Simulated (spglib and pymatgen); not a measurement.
# GdInCu4 in F-43m

Space group F-43m (No. 216); a = b = c = 7.2054 Å, α = β = γ = 90.00°

```json
[
 {"atom": "Gd", "site": "4a", "symmetry": "-43m", "x": "0.0000", "y": "0.0000", "z": "0.0000"},
 {"atom": "In", "site": "4d", "symmetry": "-43m", "x": "0.7500", "y": "0.7500", "z": "0.7500"},
 {"atom": "Cu", "site": "16e", "symmetry": ".3m", "x": "0.3755", "y": "0.3755", "z": "0.3755"}
]
```

The cell is strained by +3 % along [111]; perpendicular directions and fractional coordinates are kept.

What space group results, and how do the sites split?

Trigonal, point group 3m (order 6, from 24), Pearson symbol hR6. Geometry alone; nothing is said of energy. Sites in one of the equivalent settings:

Space group R3m, hexagonal axes (No. 160); a = b = 5.0950 Å, c = 12.8546 Å, α = β = 90.00°, γ = 120.00°

```csv
atom,site,symmetry,x,y,z
Gd,3a,3m,0.0000,0.0000,0.0000
In,3a,3m,0.0000,0.0000,0.2500
Cu,9b,.m,0.0013,0.5006,0.1252
Cu,3a,3m,0.0000,0.0000,0.6245
```

Structure: Materials Project mp-1077293, relaxed with DFT. By spglib and pymatgen, symprec 0.01 Å.
